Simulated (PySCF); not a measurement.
Gas-phase reaction: 2 MoOF₄ + 3 F₂ → 2 MoF₆ + 2 FO

Method: PySCF energies plus ideal-gas RRHO corrections (1 bar). † marks an energy on the PBE0/def2-TZVP geometry and frequencies; other levels use their own. MP2 and CCSD(T) freeze the core. Open shells (unrestricted): FO (multiplicity 2); the rest are closed-shell singlets. Spin-orbit splitting is ignored; it lowers the true energy and changes the entropy of FO. Mo: scalar-relativistic def2 core potential, no spin-orbit coupling. MP2 isn't extrapolated to the basis-set limit. CCSD(T) isn't extrapolated to the basis-set limit. Warning, large T1 diagnostic: MoF₆, MoOF₄ (CCSD(T)/def2-SVP†).

```tsv
level	ΔH°(298 K), kJ
BLYP/def2-TZVP†	…
CCSD(T)/def2-SVP†	…
M06-2X/def2-TZVP†	-308
MP2/def2-TZVPP†	…
PBE/def2-SVP	-415
PBE0/def2-SVP†	-403
LDA/def2-TZVP†	-409
ωB97M-V/def2-TZVP†	…
```

What belongs in the gaps?


- BLYP/def2-TZVP†, ΔH°(298 K), kJ: -358
- CCSD(T)/def2-SVP†, ΔH°(298 K), kJ: -264
- MP2/def2-TZVPP†, ΔH°(298 K), kJ: -184
- ωB97M-V/def2-TZVP†, ΔH°(298 K), kJ: -348
